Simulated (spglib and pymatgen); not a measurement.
Space group I-42m (No. 121); a = 7.008 Å, b = 7.008 Å, c = 12.977 Å, α = 90.00°, β = 90.00°, γ = 90.00°

```json
[
 {"atom": "K", "site": "2b", "symmetry": "-42m", "x": "0.0000", "y": "0.0000", "z": "0.5000"},
 {"atom": "K", "site": "4d", "symmetry": "-4..", "x": "0.0000", "y": "0.5000", "z": "0.2500"},
 {"atom": "V", "site": "2a", "symmetry": "-42m", "x": "0.0000", "y": "0.0000", "z": "0.0000"},
 {"atom": "Se", "site": "8i", "symmetry": "..m", "x": "0.3103", "y": "0.3103", "z": "0.4005"}
]
```

Question: Treat the ions as point charges K +1, V +5, Se -2: what are the Madelung potentials and the lattice sum per formula unit?

Answer: Ewald energy -190.67 eV per K3VSe4 (-18397 kJ/mol). Potentials: K (2b) -8.59 V, K (4d) -8.98 V, V (2a) -39.69 V, Se (8i) 19.54 V (zero of potential: the cell average). This is the point-charge term alone, without repulsion, polarisation or covalency.

The structure is the DFT-relaxed one (GGA, GGA+U or r2SCAN) of Materials Project entry mp-1147776. By spglib and pymatgen, symprec 0.01 Å.
